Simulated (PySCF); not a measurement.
Gas-phase reaction: 2 GeH3Cl + H2 = Ge2H6 + 2 HCl

Energies from PySCF, thermal terms from the rigid-rotor harmonic-oscillator model, ideal gas at 1 bar. † marks an energy on the PBE0/def2-TZVP geometry and frequencies; other levels use their own. MP2 freezes the core. 6-31G* has spherical d functions here. All species are closed-shell singlets. Ge: all electrons, no relativistic terms. MP2 isn't extrapolated to the basis-set limit; its ΔH°(298 K) is 89.1 kJ in def2-SVP and 96.7 kJ in def2-TZVPP. The harmonic model lacks anharmonicity and excited electronic states, which grow with temperature; levels with a mode under 35 cm⁻¹ are left out. Internal rotation in Ge2H6 is treated as a harmonic vibration of one conformer, which makes the entropy rough.

```csv
level,"ΔE electronic, kJ","ΔH°(298 K), kJ","ΔS°(298 K), J/K","ΔG°(1000 K), kJ"
HF/6-31G*,117,120,14,105
MP2/def2-SVP†,86,89,15,73
PBE0/def2-QZVP†,81,85,15,68
ωB97M-V/def2-TZVP†,96,99,15,83
ωB97X-V/def2-TZVP†,97,101,15,85
```
ΔH° is lowest at PBE0/def2-QZVP† and highest at HF/6-31G*. No reference value is set beside these.
